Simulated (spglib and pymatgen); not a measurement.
## RbSm$_{2}$CuS$_{4}$ structure problem

This cell was written in a non-standard basis with a shifted origin.

```
CELL_PARAMETERS angstrom
      0.05267    -5.58991   -12.80319
     -2.25689   -11.93538   -10.04224
      0.56962    12.83579    -5.60180
ATOMIC_POSITIONS crystal
  Cu 0.97615 0.73509 0.52897
  Cu 0.47615 0.73509 0.85849
  Rb 0.47615 0.73509 0.58730
  Rb 0.97615 0.73509 0.80016
  S  0.83741 0.73509 0.43381
  S  0.72615 0.73509 0.69373
  S  0.11489 0.73509 0.43381
  S  0.61489 0.73509 0.95365
  S  0.97615 0.73509 0.11820
  S  0.33741 0.73509 0.95365
  S  0.47615 0.73509 0.26926
  S  0.22615 0.73509 0.69373
  Sm 0.28790 0.73509 0.32811
  Sm 0.78790 0.73509 0.05935
  Sm 0.66440 0.73509 0.32811
  Sm 0.16440 0.73509 0.05935
```

### Question
Reduce this cell to its standard setting and name the space group.

### Answer
Orthorhombic, point group mmm, Pearson symbol oS32; the primitive cell holds 16 atoms. Sites, in one of the equivalent choices of origin:

Space group Cmcm (No. 63); a = 4.0529 Å, b = 14.0165 Å, c = 13.9704 Å, α = β = γ = 90.00°

| atom | site | symmetry | x | y | z |
|---|---|---|---|---|---|
| Rb | 4c | m2m | 0.0000 | 0.1064 | 0.2500 |
| Sm | 8f | m.. | 0.0000 | 0.3656 | 0.0617 |
| Cu | 4c | m2m | 0.0000 | 0.1648 | 0.7500 |
| S | 4a | 2/m.. | 0.0000 | 0.0000 | 0.0000 |
| S | 4c | m2m | 0.0000 | 0.4245 | 0.2500 |
| S | 8f | m.. | 0.0000 | 0.7401 | 0.1113 |

Coordinates from mp-10835 of the Materials Project (computed, not measured). Worked out with spglib and pymatgen to 0.01 Å.
